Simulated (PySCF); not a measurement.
Gas-phase reaction: 3 GeCl2 + 2 F2 → 2 GeCl3 + GeF4

Energies from PySCF, thermal terms from the rigid-rotor harmonic-oscillator model, ideal gas at 1 bar. † marks an energy on the PBE0/def2-TZVP geometry and frequencies; other levels use their own. MP2 freezes the core. 6-31G* has spherical d functions here. Open shells (unrestricted): GeCl3 (multiplicity 2); the rest are closed-shell singlets. B3LYP is the form with VWN-RPA correlation. Ge: all electrons, no relativistic terms. GeCl3: computed as isolated molecules; such fragments, hydroxides, amides, oligomers or adducts are transient or little studied in the gas. MP2 isn't extrapolated to the basis-set limit; its ΔH°(298 K) is -1297.9 kJ in def2-SVP and -1314.5 kJ in def2-TZVPP. The harmonic model lacks anharmonicity and excited electronic states, which grow with temperature; levels with a mode under 35 cm⁻¹ are left out.

```json
[
 {"level": "B3LYP/6-31G*", "ΔE electronic, kJ": "-1081", "ΔH°(298 K), kJ": "-1071", "ΔS°(298 K), J/K": "-313", "ΔG°(1000 K), kJ": "-768"},
 {"level": "B3LYP/def2-TZVP†", "ΔE electronic, kJ": "-1132", "ΔH°(298 K), kJ": "-1121", "ΔS°(298 K), J/K": "-315", "ΔG°(1000 K), kJ": "-816"},
 {"level": "HF/6-31G*", "ΔE electronic, kJ": "-1305", "ΔH°(298 K), kJ": "-1294", "ΔS°(298 K), J/K": "-323", "ΔG°(1000 K), kJ": "-979"},
 {"level": "M06-2X/def2-TZVP†", "ΔE electronic, kJ": "-1325", "ΔH°(298 K), kJ": "-1314", "ΔS°(298 K), J/K": "-315", "ΔG°(1000 K), kJ": "-1009"},
 {"level": "MP2/def2-TZVPP†", "ΔE electronic, kJ": "-1325", "ΔH°(298 K), kJ": "-1314", "ΔS°(298 K), J/K": "-315", "ΔG°(1000 K), kJ": "-1009"},
 {"level": "PBE0/def2-QZVP†", "ΔE electronic, kJ": "-1208", "ΔH°(298 K), kJ": "-1197", "ΔS°(298 K), J/K": "-315", "ΔG°(1000 K), kJ": "-891"},
 {"level": "PBE0/def2-TZVP", "ΔE electronic, kJ": "-1198", "ΔH°(298 K), kJ": "-1188", "ΔS°(298 K), J/K": "-315", "ΔG°(1000 K), kJ": "-882"},
 {"level": "ωB97M-V/def2-TZVP†", "ΔE electronic, kJ": "-1189", "ΔH°(298 K), kJ": "-1178", "ΔS°(298 K), J/K": "-315", "ΔG°(1000 K), kJ": "-873"},
 {"level": "ωB97X-V/def2-TZVP†", "ΔE electronic, kJ": "-1221", "ΔH°(298 K), kJ": "-1210", "ΔS°(298 K), J/K": "-315", "ΔG°(1000 K), kJ": "-905"}
]
```
ΔH° is lowest at MP2/def2-TZVPP† and highest at B3LYP/6-31G*. No reference value is set beside these.
